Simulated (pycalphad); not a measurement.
Computed with pycalphad from the COST 507 light-alloy database (1999), at 1 atm. These are 1990s assessments: newer ones move some temperatures and phases. Diffusion is slow at the low end, where real alloys seldom reach equilibrium.

Molar enthalpy of Ti-29.97Ta (wt.%) in equilibrium (SER reference):

| T (K) | H (kJ/mol) | phases |
|---|---|---|
| 2850 | 112.74 | LIQUID |
| 2700 | 105.88 | LIQUID |
| 2550 | 99.03 | LIQUID |
| 2400 | 92.19 | LIQUID |
| 2250 | 85.36 | LIQUID |
| 2175 | 81.95 | LIQUID |
| 2100 | 78.55 | LIQUID |
| 1950 | 56.46 | BCC_A2 |
| 1875 | 53.71 | BCC_A2 |
| 1800 | 51.04 | BCC_A2 |
| 1650 | 45.92 | BCC_A2 |
| 1500 | 41.05 | BCC_A2 |
| 1350 | 36.40 | BCC_A2 |
| 1200 | 31.92 | BCC_A2 |
| 1050 | 27.56 | BCC_A2 |
| 900 | 19.03 | HCP_A3 + BCC_A2 |
| 750 | 13.44 | HCP_A3 + BCC_A2 |
| 600 | 8.59 | HCP_A3 + BCC_A2 |

Cooling from 2100 K to 1950 K, across the freezing range, releases 22.1 kJ/mol, or 360 J/g. The slope is 45 J/(mol K) in the liquid and 37 J/(mol K) just below the solidus, where it includes any heat of precipitation. Liquidus 2064 K, solidus 2020 K. Changes were sought between steps of 75 K, so a narrower field can be missed.

BCC_A2 is bcc; HCP_A3 is hcp.
